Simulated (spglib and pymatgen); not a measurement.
Space group Cmcm (No. 63); a = 6.9089 Å, b = 15.0139 Å, c = 6.2268 Å, α = β = γ = 90.00°

| atom | site | symmetry | x | y | z |
|---|---|---|---|---|---|
| Cs | 4c | m2m | 0.0000 | 0.2126 | 0.7500 |
| Cs | 4c | m2m | 0.0000 | 0.4172 | 0.2500 |
| P | 8g | ..m | 0.1561 | 0.0993 | 0.2500 |
| Pd | 4a | 2/m.. | 0.0000 | 0.0000 | 0.0000 |

**Question.** List all atoms of the conventional cell.

**Answer.** 20 atoms, in fractional coordinates:

```csv
atom,x,y,z
Cs,0.0000,0.2126,0.7500
Cs,0.0000,0.7874,0.2500
Cs,0.5000,0.2874,0.2500
Cs,0.5000,0.7126,0.7500
Cs,0.0000,0.4172,0.2500
Cs,0.0000,0.5828,0.7500
Cs,0.5000,0.0828,0.7500
Cs,0.5000,0.9172,0.2500
P,0.1561,0.0993,0.2500
P,0.1561,0.9007,0.7500
P,0.3439,0.4007,0.7500
P,0.3439,0.5993,0.2500
P,0.6561,0.4007,0.7500
P,0.6561,0.5993,0.2500
P,0.8439,0.0993,0.2500
P,0.8439,0.9007,0.7500
Pd,0.0000,0.0000,0.0000
Pd,0.0000,0.0000,0.5000
Pd,0.5000,0.5000,0.0000
Pd,0.5000,0.5000,0.5000
```

The structure is the DFT-relaxed one (GGA, GGA+U or r2SCAN) of Materials Project entry mp-1205610. By spglib and pymatgen, symprec 0.01 Å.
